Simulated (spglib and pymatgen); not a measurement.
Space group P4/mmm (No. 123); a = 3.989 Å, b = 3.989 Å, c = 9.333 Å, α = 90.00°, β = 90.00°, γ = 90.00°

```csv
atom,site,symmetry,x,y,z
La,1a,4/mmm,0.0000,0.0000,0.0000
Bi,2h,4mm,0.5000,0.5000,0.2784
Cl,1b,4/mmm,0.0000,0.0000,0.5000
O,4i,2mm.,0.0000,0.5000,0.1617
```

Problem. Generate every atomic position in the conventional cell.

Solution. 8 atoms, in fractional coordinates:

```
atom       x       y       z
----  ------  ------  ------
La    0.0000  0.0000  0.0000
Bi    0.5000  0.5000  0.2784
Bi    0.5000  0.5000  0.7216
Cl    0.0000  0.0000  0.5000
O     0.0000  0.5000  0.1617
O     0.0000  0.5000  0.8383
O     0.5000  0.0000  0.1617
O     0.5000  0.0000  0.8383
```

The structure is the DFT-relaxed one (GGA, GGA+U or r2SCAN) of Materials Project entry mp-1205991. By spglib and pymatgen, symprec 0.01 Å.
